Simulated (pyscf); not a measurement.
Optimised with ωB97X-D3(BJ)/def2-SVP in PySCF. Correlated levels are frozen-core, on RHF or UHF. ΔMP2 is the change of the MP2 total energy from the triple- to the quadruple-zeta basis.

H₂C=C(OH)–OH -> H₂C=C=O + H₂O
Surface: singlet. Broken: C–O, H–O. Formed: H–O. Give ΔE‡ and ΔE from CCSD(T)/def2-TZVPP + ΔMP2(QZVPP), relative to the reactant's lowest minimum found.

ΔE‡ = 2.06 eV, ΔE = +0.45 eV. Zero-point energy shifts the barrier by -0.15 eV. It is an elimination, with an imaginary mode of 1569i cm⁻¹. H₂C=C(OH)–OH lies 1.21 eV over its isomer H₃C–C(=O)–OH (electronic energy, ωB97M-D3(BJ)). One saddle was located; it need not be the lowest between these sides. The CCSD(T) − MP2 part came from the unnamed code, without density fitting, on the same reference.
